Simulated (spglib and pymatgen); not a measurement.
# PmBr$_{2}$: a form to analyse

```cif
data_Br4Pm2
_chemical_formula_sum 'Pm2 Br4'
_space_group_name_H-M_alt 'P42/mnm'
_space_group_IT_number 136
_space_group_name_Hall '-P 4n 2n'
_cell_length_a 7.44524
_cell_length_b 7.44524
_cell_length_c 3.69918
_cell_angle_alpha 90.000
_cell_angle_beta 90.000
_cell_angle_gamma 90.000
loop_
_atom_site_label
_atom_site_type_symbol
_atom_site_symmetry_multiplicity
_atom_site_Wyckoff_symbol
_atom_site_fract_x
_atom_site_fract_y
_atom_site_fract_z
_atom_site_occupancy
Pm1 Pm 2 a 0.00000 0.00000 0.00000 1
Br1 Br 4 f 0.28004 0.28004 0.00000 1
```

Problem. Which lines does a powder of this crystal give with neutron radiation (λ = 1.5401 Å)?

Solution. Simulated powder pattern, neutron, λ = 1.5401 Å (kinematic, ideal powder, no thermal factors, coherent scattering alone; the 30 strongest lines at most, above 1 %, up to 2θ = 90°):

| 2θ (°) | I/Imax (%) | hkl |
|---|---|---|
| 16.82 | 83 | (110) |
| 26.88 | 39 | (101) |
| 29.48 | 56 | (111) |
| 34.02 | 74 | (220) |
| 36.26 | 100 | (211) |
| 38.18 | 26 | (310) |
| 43.88 | 63 | (301) |
| 45.62 | 38 | (311) |
| 48.88 | 33 | (400) |
| 49.21 | 22 | (002) |
| 50.48 | 10 | (410) |
| 52.06 | 16 | (330) |
| 52.37 | 20 | (112) |
| 56.66 | 24 | (411) |
| 61.17 | 55 | (222) |
| 63.66 | 19 | (510) |
| 63.94 | 22 | (312) |
| 67.76 | 51 | (431)+(501) |
| 71.62 | 15 | (440) |
| 71.88 | 37 | (402) |
| 72.97 | 75 | (521) |
| 73.17 | 12 | (412) |
| 74.44 | 19 | (332) |
| 79.79 | 11 | (113) |
| 81.71 | 20 | (620) |
| 83.01 | 23 | (611) |
| 83.51 | 28 | (213) |
| 84.43 | 26 | (512) |
| 88.43 | 23 | (303) |
| 89.65 | 15 | (313) |

Structure: Materials Project mp-1186558, relaxed with DFT. Worked out with spglib and pymatgen to 0.01 Å.
